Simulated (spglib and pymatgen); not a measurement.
Cs2LiLaBr6: one structure

A powder of Cs2LiLaBr6 is cubic.

Simulated powder pattern, Ag Kα, λ = 0.560885 Å (kinematic, ideal powder, no thermal factors, no anomalous dispersion; the 18 strongest lines at most, above 1 %, up to 2θ = 30°):

```
2θ (°)  I/Imax (%)
------  ----------
4.86            14
7.94            32
9.32            14
9.73            91
11.24          100
12.26           10
13.78           16
15.93           79
17.82          8.4
18.70           47
19.54           29
21.12           10
21.68          6.1
22.60           14
24.65           20
25.30           40
27.77           30
29.49           15
```

Task: Assign Miller indices and find the cell.

Result: Centring F, a = b = c = 11.4521 Å, α = β = γ = 90.00°. Lines: 4.86° (111), 7.94° (220), 9.32° (311), 9.73° (222), 11.24° (400), 12.26° (331), 13.78° (422), 15.93° (440), 17.82° (620), 18.70° (622), 19.54° (444), 21.12° (642), 21.68° (731)+(553), 22.60° (800), 24.65° (662), 25.30° (840), 27.77° (844), 29.49° (10 2 2)+(666). The structure behind the pattern has space group Fm-3m (No. 225); the lines alone need not fix it.

The structure is the DFT-relaxed one (GGA, GGA+U or r2SCAN) of Materials Project entry mp-1245352. Analysis: spglib and pymatgen, 0.01 Å.
